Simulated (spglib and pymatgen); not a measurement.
Space group Pnma (No. 62); a = 11.517 Å, b = 7.679 Å, c = 7.214 Å, α = 90.00°, β = 90.00°, γ = 90.00°

| atom | site | symmetry | x | y | z |
|---|---|---|---|---|---|
| Er | 8d | 1 | 0.1785 | 0.0028 | 0.9762 |
| Hf | 4c | .m. | 0.0058 | 0.7500 | 0.4246 |
| S | 8d | 1 | 0.0954 | 0.0363 | 0.3385 |
| S | 4c | .m. | 0.3189 | 0.2500 | 0.1679 |
| S | 4c | .m. | 0.0028 | 0.7500 | 0.0524 |
| S | 4c | .m. | 0.2075 | 0.2500 | 0.6888 |

Problem. List the strongest reflections for Cu Kα radiation (λ = 1.54184 Å).

Solution. Simulated powder pattern, Cu Kα, λ = 1.54184 Å (kinematic, ideal powder, no thermal factors, no anomalous dispersion; the 30 strongest lines at most, above 1 %, up to 2θ = 90°):

```csv
2θ (°),d (Å),I/Imax (%),hkl
16.86,5.258,11,(011)
22.90,3.883,10,(211)
24.68,3.607,49,(002)
26.30,3.389,100,(301)
27.43,3.252,68,(121)
27.93,3.195,60,(220)
28.42,3.141,11,(112)
34.11,2.629,14,(022)+(302)
35.01,2.563,15,(122)
35.32,2.541,25,(321)
36.12,2.487,10,(312)
37.61,2.391,64,(222)
38.24,2.354,8.7,(103)
39.10,2.304,24,(420)
42.40,2.132,15,(213)
44.46,2.038,20,(303)
47.35,1.920,26,(040)
47.36,1.920,14,(600)
47.74,1.905,46,(521)
50.72,1.800,12,(323)
54.12,1.695,13,(042)
54.12,1.695,15,(602)
54.75,1.677,8.4,(233)+(142)
54.97,1.670,29,(341)+(621)
66.97,1.397,13,(343)+(623)
69.21,1.357,10,(640)
74.47,1.274,10,(325)
74.72,1.270,11,(642)
75.25,1.263,12,(822)
81.54,1.181,8.9,(262)+(453)
```

Coordinates from mp-1200853 of the Materials Project (computed, not measured). (spglib and pymatgen; tolerance 0.01 Å.)
